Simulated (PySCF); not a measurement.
Gas-phase reaction: 2 CH3CHO (ethanal) + C3H4 (propyne) ⇌ CO2 + 2 C3H6 (propylene)

Computed with PySCF and rigid-rotor harmonic-oscillator thermochemistry at 1 bar. The comparison is the NASA 1993 polynomial table, which mixes measured and estimated data. † marks an energy on the PBE0/def2-TZVP geometry and frequencies; other levels use their own. CCSD(T) freezes the core. All species are closed-shell singlets. CCSD(T) isn't extrapolated to the basis-set limit; its ΔH°(298 K) is -221.3 kJ in def2-SVP and -211.2 kJ in def2-TZVPP. The harmonic model lacks anharmonicity and excited electronic states, which grow with temperature; levels with a mode under 35 cm⁻¹ are left out. Internal rotation in CH3CHO (ethanal), C3H6 (propylene) is treated as a harmonic vibration of one conformer, which makes the entropy rough.

```json
[
 {"level": "table", "ΔH°(298 K), kJ": "-206.2", "minus table": "-", "ΔG°(1000 K), kJ": "-176.1"},
 {"level": "CCSD(T)/def2-SVP†", "ΔH°(298 K), kJ": "-221.3", "minus table": "-15.1", "ΔG°(1000 K), kJ": "-191.1"},
 {"level": "CCSD(T)/def2-TZVPP†", "ΔH°(298 K), kJ": "-211.2", "minus table": "-5.0", "ΔG°(1000 K), kJ": "-181.0"},
 {"level": "PBE/def2-SVP", "ΔH°(298 K), kJ": "-224.4", "minus table": "-18.2", "ΔG°(1000 K), kJ": "-194.4"},
 {"level": "PBE0/def2-QZVP†", "ΔH°(298 K), kJ": "-215.9", "minus table": "-9.7", "ΔG°(1000 K), kJ": "-185.7"},
 {"level": "LDA/def2-TZVP†", "ΔH°(298 K), kJ": "-223.0", "minus table": "-16.8", "ΔG°(1000 K), kJ": "-192.8"},
 {"level": "ωB97M-V/def2-TZVP†", "ΔH°(298 K), kJ": "-208.1", "minus table": "-1.9", "ΔG°(1000 K), kJ": "-177.9"}
]
```
